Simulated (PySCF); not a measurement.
C₇H₁₁F₃O₂, SMILES CC(C)(C)C(=O)OCC(F)(F)F.

The structure is a stationary point at PBE0-D3(BJ)/def2-SVP. Other conformers were not sampled.

The numbers are results of PBE0-D3(BJ)/def2-SVP (PySCF), not measurements.

No scaling factor is applied to the harmonic values.

### Question
List the normal modes with their intensities. (Estimate from the structure and the level; the computed values follow.)

### Answer

```tsv
mode	ν (cm⁻¹)	IR (km/mol)	moving atoms (share of kinetic energy)
1	11	1.4	C 34 %, F 32 %, O 20 %, H 15 %
2	38	0.0	F 48 %, C 22 %, O 20 %, H 10 %
3	53	1.0	O 45 %, C 23 %, F 23 %, H 9 %
4	83	2.2	F 39 %, C 36 %, O 14 %, H 12 %
5	145	1.5	C 36 %, H 24 %, F 21 %, O 19 %
6	208	0.5	F 37 %, C 36 %, H 15 %, O 13 %
7	214	0.1	H 96 %
8	251	1.3	F 35 %, C 31 %, O 23 %, H 11 %
9	257	1.3	H 71 %, O 18 %, C 10 %
10	275	0.1	H 92 %
11	292	2.4	H 50 %, C 34 %, O 15 %
12	316	4.7	C 42 %, H 25 %, O 19 %, F 14 %
13	353	4.5	C 39 %, O 32 %, H 29 %
14	366	0.9	F 51 %, H 29 %, C 19 %
15	382	1.2	C 56 %, H 40 %
16	409	1.5	C 37 %, F 30 %, H 21 %, O 12 %
17	518	3.7	F 39 %, C 35 %, O 15 %, H 11 %
18	546	2.2	F 84 %, C 8 %
19	584	10.7	F 34 %, C 32 %, O 22 %, H 11 %
20	608	2.8	C 42 %, F 20 %, H 20 %, O 18 %
21	670	27.5	F 48 %, C 39 %
22	787	4.6	C 81 %, O 10 %, H 9 %
23	826	0.6	C 47 %, O 19 %, F 17 %, H 17 %
24	879	5.7	F 41 %, C 34 %, H 22 %
25	954	2.1	H 62 %, C 38 %
26	955	31.8	H 36 %, O 31 %, C 28 %
27	958	12.7	H 50 %, C 31 %, O 16 %
28	959	0.0	H 81 %, C 19 %
29	972	34.4	H 49 %, C 32 %, F 18 %
30	1038	1.9	H 64 %, C 34 %
31	1042	1.5	H 66 %, C 34 %
32	1116	8.4	C 54 %, O 27 %, H 18 %
33	1213	45.4	H 65 %, C 25 %
34	1226	381.0	C 53 %, O 31 %, H 16 %
35	1242	279.6	C 63 %, F 18 %, H 17 %
36	1244	0.8	C 71 %, H 29 %
37	1269	19.2	C 69 %, H 28 %
38	1311	155.9	C 63 %, H 27 %, F 9 %
39	1329	195.4	C 56 %, H 32 %, F 11 %
40	1347	117.2	C 62 %, H 27 %, O 9 %
41	1375	7.8	H 77 %, C 23 %
42	1388	15.2	H 65 %, C 33 %
43	1409	21.9	H 77 %, C 22 %
44	1445	0.0	H 96 %
45	1453	0.0	H 96 %
46	1459	84.9	C 53 %, H 44 %
47	1460	0.3	H 96 %
48	1468	8.9	H 95 %
49	1473	8.2	H 91 %, C 9 %
50	1480	1.2	H 80 %, C 19 %
51	1498	50.0	H 88 %, C 12 %
52	1880	221.3	C 64 %, O 36 %
53	3056	21.3	H 97 %
54	3058	8.3	H 97 %
55	3066	15.2	H 97 %
56	3095	12.7	H 95 %
57	3150	7.1	H 90 %, C 10 %
58	3151	15.0	H 90 %, C 10 %
59	3161	3.3	H 90 %, C 10 %
60	3163	16.9	H 90 %, C 10 %
61	3170	5.7	H 90 %, C 10 %
62	3170	7.2	H 90 %, C 10 %
63	3172	16.6	H 91 %, C 9 %
```
